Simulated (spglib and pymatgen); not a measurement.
# Te8RuCl2 in C2/c

Space group C2/c (No. 15); a = 9.3427 Å, b = 14.6804 Å, c = 10.7015 Å, α = 90.00°, β = 113.31°, γ = 90.00°

```
atom  site  symmetry       x       y       z
----  ----  --------  ------  ------  ------
Te      8f         1  0.0619  0.1532  0.1466
Te      8f         1  0.1313  0.1125  0.7109
Te      8f         1  0.2297  0.4811  0.0290
Te      8f         1  0.3491  0.1413  0.3677
Ru      4a        -1  0.0000  0.0000  0.0000
Cl      4e         2  0.0000  0.4080  0.2500
Cl      4c        -1  0.2500  0.2500  0.0000
```

Do the factor-group analysis of the Γ-point phonons.

Point group 2/m, 22 atoms in the primitive cell, 66 modes. Γ = 13Ag + 14Bg + 19Au + 20Bu. Acoustic: Au + 2Bu. IR active: 18Au + 18Bu. Raman active: 13Ag + 14Bg. Silent: none. (Labels as in phonopy's character tables, standard setting.)

Coordinates from mp-1191663 of the Materials Project (computed, not measured). Worked out with spglib and pymatgen to 0.01 Å.
